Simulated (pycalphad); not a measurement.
Source of the numbers: pycalphad with the COST 507 light-alloy database (1999); pressure 1 atm. The database dates from 1999; later assessments differ in places, in temperatures and in the compounds included. Phase fractions are per mole of atoms. Kinetics are ignored, which matters at the lower temperatures.

Problem. Give the equilibrium state of Ti-0.49Mo (at.%) at 530 K.

Solution. HCP_A3, fraction 0.993, with 0.05 Mo at.%; BCC_A2, fraction 0.007, with 61.9 Mo at.%.

BCC_A2 is bcc; HCP_A3 is hcp.
